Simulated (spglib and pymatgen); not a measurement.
Here is the system:

```xyz
13
Lattice="3.5108 2.0270 5.7526 -3.5108 2.0270 5.7526 0.0000 -4.0539 5.7526" Properties=species:S:1:pos:R:3 pbc="T T T"
Re     0.0000     0.0000     6.9094
Re    -1.3986     0.8075     9.1718
Re     0.0000    -1.6150     9.1718
Re     1.3986     0.8075     9.1718
As     0.0000     0.0000     0.0010
As     0.0000     0.0000     2.4508
As    -1.5034     0.8680     4.9168
As     0.0000    -1.7360     4.9168
As     1.5034     0.8680     4.9168
As     0.0000     0.0000    11.0379
S      1.8422    -1.0636     7.8750
S      0.0000     2.1272     7.8750
S     -1.8422    -1.0636     7.8750
```

Problem. What is the symmetry of this crystal? Give space group, standard cell and sites.

Solution. Trigonal, point group 3m, Pearson symbol hR13; the primitive cell holds 13 atoms. Sites, in one of the equivalent choices of origin:

Space group R3m, hexagonal axes (No. 160); a = b = 7.022 Å, c = 17.258 Å, α = β = 90.00°, γ = 120.00°

| atom | site | symmetry | x | y | z |
|---|---|---|---|---|---|
| Re | 3a | 3m | 0.0000 | 0.0000 | 0.5996 |
| Re | 9b | .m | 0.0677 | 0.5339 | 0.1352 |
| As | 3a | 3m | 0.0000 | 0.0000 | 0.9999 |
| As | 3a | 3m | 0.0000 | 0.0000 | 0.8580 |
| As | 9b | .m | 0.3812 | 0.1906 | 0.0484 |
| As | 3a | 3m | 0.0000 | 0.0000 | 0.3604 |
| S | 9b | .m | 0.1584 | 0.3169 | 0.2104 |

The structure is the DFT-relaxed one (GGA, GGA+U or r2SCAN) of Materials Project entry mp-1219545. Analysis: spglib and pymatgen, 0.01 Å.
